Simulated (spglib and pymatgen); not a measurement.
**Ho5(Ge5Ir2)2: one structure**

The cell below is in an arbitrary setting: basis, origin, orientation and order of atoms are not standard.

```cif
data_Ge20Ho10Ir8
_chemical_formula_sum 'Ge20 Ho10 Ir8'
_space_group_name_H-M_alt 'P 1'
_space_group_IT_number 1
_cell_length_a 4.30216
_cell_length_b 12.92457
_cell_length_c 18.77758
_cell_angle_alpha 133.496
_cell_angle_beta 76.755
_cell_angle_gamma 90.000
loop_
_space_group_symop_operation_xyz
  'x, y, z'
loop_
_atom_site_label
_atom_site_type_symbol
_atom_site_fract_x
_atom_site_fract_y
_atom_site_fract_z
_atom_site_occupancy
Ge1 Ge 0.52100 0.38956 0.75810 1
Ge2 Ge 0.87054 0.38956 0.40856 1
Ge3 Ge 0.36210 0.59291 0.41700 1
Ge4 Ge 0.59361 0.59388 0.18549 1
Ge5 Ge 0.53184 0.06696 0.74726 1
Ge6 Ge 0.32609 0.26427 0.45301 1
Ge7 Ge 0.18230 0.06696 0.09680 1
Ge8 Ge 0.69074 0.86361 0.08836 1
Ge9 Ge 0.19074 0.26427 0.58836 1
Ge10 Ge 0.22675 0.86361 0.55235 1
Ge11 Ge 0.37054 0.37872 0.90856 1
Ge12 Ge 0.02100 0.07780 0.25810 1
Ge13 Ge 0.45923 0.86264 0.31987 1
Ge14 Ge 0.82609 0.59291 0.95301 1
Ge15 Ge 0.86210 0.19225 0.91700 1
Ge16 Ge 0.72675 0.19225 0.05235 1
Ge17 Ge 0.68230 0.07780 0.59680 1
Ge18 Ge 0.09361 0.72826 0.68549 1
Ge19 Ge 0.95923 0.72826 0.81987 1
Ge20 Ge 0.03184 0.37872 0.24726 1
Ho1 Ho 0.85312 0.07486 0.42598 1
Ho2 Ho 0.69972 0.72826 0.57938 1
Ho3 Ho 0.41113 0.95884 0.86797 1
Ho4 Ho 0.91113 0.72826 0.36797 1
Ho5 Ho 0.14171 0.72826 0.13739 1
Ho6 Ho 0.35312 0.72826 0.92598 1
Ho7 Ho 0.19972 0.38166 0.07938 1
Ho8 Ho 0.02642 0.22826 0.75268 1
Ho9 Ho 0.64171 0.49768 0.63739 1
Ho10 Ho 0.52642 0.22826 0.25268 1
Ir1 Ir 0.78081 0.45424 0.99829 1
Ir2 Ir 0.54605 0.45424 0.23305 1
Ir3 Ir 0.04605 0.96302 0.73305 1
Ir4 Ir 0.50679 0.00228 0.27231 1
Ir5 Ir 0.00679 0.49350 0.77231 1
Ir6 Ir 0.28081 0.49350 0.49829 1
Ir7 Ir 0.77203 0.96302 0.00707 1
Ir8 Ir 0.27203 0.00228 0.50707 1
```

Task: Determine the space group and list the independent atoms.

Result: Tetragonal, point group 4/mmm, Pearson symbol tP38; the primitive cell holds 38 atoms. Sites, in one of the equivalent choices of origin:

Space group P4/mbm (No. 127); a = 12.9246 Å, b = 12.9246 Å, c = 4.3022 Å, α = 90.00°, β = 90.00°, γ = 90.00°

```tsv
atom	site	symmetry	x	y	z
Ho	2a	4/m..	0.0000	0.0000	0.0000
Ho	4h	m.2m	0.1733	0.3267	0.5000
Ho	4h	m.2m	0.3847	0.1153	0.5000
Ge	4g	m.2m	0.0672	0.4328	0.0000
Ge	8i	m..	0.2003	0.1643	0.0000
Ge	8j	m..	0.0054	0.1559	0.5000
Ir	8i	m..	0.0196	0.2456	0.0000
```

Coordinates from mp-643659 of the Materials Project (computed, not measured). Analysis: spglib and pymatgen, 0.01 Å.
